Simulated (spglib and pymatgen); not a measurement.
La₅Ir₃: one structure

Space group P4/ncc, origin choice 1 (No. 130); a = b = 11.435 Å, c = 6.631 Å, α = β = γ = 90.00°

```
atom  site  symmetry       x       y       z
----  ----  --------  ------  ------  ------
La     16g         1  0.2933  0.0930  0.1013
La      4b      -4..  0.0000  0.0000  0.0000
Ir      8f       ..2  0.3464  0.3464  0.2500
Ir      4c       4..  0.0000  0.5000  0.1330
```

Which lines does a powder of this crystal give with Co Kα radiation (λ = 1.79026 Å)?

Simulated powder pattern, Co Kα, λ = 1.79026 Å (kinematic, ideal powder, no thermal factors, no anomalous dispersion; the 30 strongest lines at most, above 1 %, up to 2θ = 90°):

| 2θ (°) | d (Å) | I/Imax (%) | hkl |
|---|---|---|---|
| 25.54 | 4.049 | 65 | (211) |
| 25.58 | 4.043 | 15 | (220) |
| 32.76 | 3.175 | 73 | (311) |
| 36.37 | 2.868 | 16 | (202) |
| 36.47 | 2.861 | 49 | (321) |
| 37.54 | 2.782 | 76 | (212) |
| 40.96 | 2.559 | 78 | (411) |
| 40.99 | 2.557 | 100 | (420) |
| 41.94 | 2.501 | 42 | (302) |
| 42.98 | 2.444 | 76 | (312) |
| 44.08 | 2.386 | 26 | (421) |
| 45.98 | 2.292 | 18 | (322) |
| 48.85 | 2.165 | 23 | (402) |
| 52.36 | 2.029 | 50 | (213) |
| 52.55 | 2.022 | 34 | (521) |
| 56.03 | 1.906 | 9.8 | (600) |
| 59.35 | 1.808 | 16 | (620) |
| 66.90 | 1.624 | 18 | (114) |
| 67.22 | 1.617 | 15 | (710)+(550) |
| 68.66 | 1.587 | 10 | (622) |
| 69.41 | 1.572 | 25 | (542) |
| 71.55 | 1.531 | 12 | (523) |
| 73.19 | 1.501 | 15 | (730) |
| 75.31 | 1.465 | 15 | (702) |
| 77.38 | 1.432 | 12 | (613) |
| 78.69 | 1.412 | 22 | (334) |
| 80.39 | 1.387 | 12 | (811)+(741) |
| 81.76 | 1.368 | 14 | (732) |
| 83.88 | 1.339 | 13 | (652) |
| 84.37 | 1.333 | 15 | (514) |

The structure is the DFT-relaxed one (GGA, GGA+U or r2SCAN) of Materials Project entry mp-1199235. Analysis: spglib and pymatgen, 0.01 Å.
